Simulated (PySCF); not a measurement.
Gas-phase reaction: 3 C₂H₆ + 3 C₃H₄ (propyne) → 5 C₃H₆ (cyclic)

Energies from PySCF, thermal terms from the rigid-rotor harmonic-oscillator model, ideal gas at 1 bar. The comparison is the NASA 1993 polynomial table, which mixes measured and estimated data. † marks an energy on the PBE0/def2-TZVP geometry and frequencies; other levels use their own. MP2 and CCSD(T) freeze the core. 6-31G* has spherical d functions here. All species are closed-shell singlets. B3LYP is the form with VWN-RPA correlation. MP2 isn't extrapolated to the basis-set limit; its ΔH°(298 K) is -79.0 kJ in def2-SVP and -58.5 kJ in def2-TZVPP. CCSD(T) isn't extrapolated to the basis-set limit; its ΔH°(298 K) is -58.2 kJ in def2-SVP and -37.4 kJ in def2-TZVPP. The harmonic model lacks anharmonicity and excited electronic states, which grow with temperature; levels with a mode under 35 cm⁻¹ are left out. Internal rotation in C₂H₆ is treated as a harmonic vibration of one conformer, which makes the entropy rough.

| level | ΔH°(298 K), kJ | minus table | ΔG°(800 K), kJ |
|---|---|---|---|
| table | -35.5 | - | 169.6 |
| B3LYP/6-31G* | -46.2 | -10.7 | 155.5 |
| B3LYP/def2-TZVP† | 0.8 | 36.3 | 200.2 |
| CCSD(T)/def2-SVP† | -58.2 | -22.7 | 141.3 |
| M06-2X/def2-TZVP† | -102.6 | -67.1 | 96.8 |
| MP2/def2-SVP† | -79.0 | -43.5 | 120.4 |
| PBE/def2-TZVP† | -93.4 | -57.9 | 106.0 |
| PBE0/def2-QZVP† | -131.6 | -96.1 | 67.9 |
| PBE0/def2-TZVP | -133.0 | -97.5 | 66.5 |
| ωB97X-V/def2-TZVP† | -121.6 | -86.1 | 77.8 |
